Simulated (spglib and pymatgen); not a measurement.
Film: K2H6Pt, Fm-3m (No. 225), a = b = c = 8.1200 Å, α = β = γ = 90.00°.

Substrate: MgO, Fm-3m (No. 225), a = b = c = 4.1940 Å, α = β = γ = 90.00°; face (001).

### Question
How well do low-index faces of K2H6Pt match MgO (001)? Give a small common cell within about 3 % in length and 1 % in angle.

### Answer
One answer among several that fit: lattice matching after Zur and McGill, cells up to 250 Å², about 3 % in length and 1 % in angle, strain as put on the film; geometry alone, chemistry at the interface ignored.

```
film face  film meshes  substrate meshes  area (Å²)  side 1 (Å)  side 2 (Å)  angle (°)  strain 1 (%)  strain 2 (%)
---------  -----------  ----------------  ---------  ----------  ----------  ---------  ------------  ------------
(001)                5                18      158.3       12.58       12.58       90.0          -2.0          -2.0
(110)             none                 –          –           –           –          –             –             –
(111)             none                 –          –           –           –          –             –             –
(211)                3                27      237.5       14.83       17.29       67.8          -2.4          +0.4
```

MgO: The structure is the DFT-relaxed one (GGA, GGA+U or r2SCAN) of Materials Project entry mp-1265.

The structure is the DFT-relaxed one (GGA, GGA+U or r2SCAN) of Materials Project entry mp-643279. By spglib and pymatgen, symprec 0.01 Å.
